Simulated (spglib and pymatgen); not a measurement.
Space group P2₁/m (No. 11); a = 7.612 Å, b = 5.741 Å, c = 9.738 Å, α = γ = 90.00°, β = 91.24°

```tsv
atom	site	symmetry	x	y	z
K	2e	m	0.2042	0.7500	0.0843
K	2e	m	0.3583	0.2500	0.5945
K	2e	m	0.5077	0.2500	0.1903
La	2e	m	0.0070	0.2500	0.2918
P	2e	m	0.1994	0.7500	0.4269
P	2e	m	0.2357	0.2500	0.9148
O	2e	m	0.0037	0.2500	0.5565
O	2e	m	0.7160	0.2500	0.4255
O	4f	1	0.2564	0.5280	0.3470
O	4f	1	0.1563	0.0282	0.8429
O	2e	m	0.1820	0.2500	0.0688
O	2e	m	0.5634	0.7500	0.0995
```

List the spots of the zero-order Laue zone for the beam along [1 -1 0].

one of each Friedel pair, out to 0.48 1/Å (kinematic intensities, thin crystal, no double diffraction; above 0.5 % of the strongest):

| hkl | g (1/Å) | d (Å) | I (%) |
|---|---|---|---|
| 001 | 0.103 | 9.736 | 1.6 |
| 002 | 0.205 | 4.868 | 7.2 |
| 1 1 -1 | 0.240 | 4.168 | 4.0 |
| 111 | 0.242 | 4.126 | 72 |
| 1 1 -2 | 0.298 | 3.359 | 25 |
| 112 | 0.302 | 3.316 | 44 |
| 003 | 0.308 | 3.245 | 1.6 |
| 1 1 -3 | 0.375 | 2.665 | 15 |
| 113 | 0.380 | 2.632 | 5.2 |
| 004 | 0.411 | 2.434 | 44 |
| 220 | 0.436 | 2.292 | 21 |
| 2 2 -1 | 0.447 | 2.237 | 7.5 |
| 221 | 0.450 | 2.224 | 75 |
| 1 1 -4 | 0.463 | 2.161 | 78 |
| 114 | 0.468 | 2.138 | 54 |
| 2 2 -2 | 0.480 | 2.084 | 90 |

Coordinates from mp-1019793 of the Materials Project (computed, not measured). By spglib and pymatgen, symprec 0.01 Å.
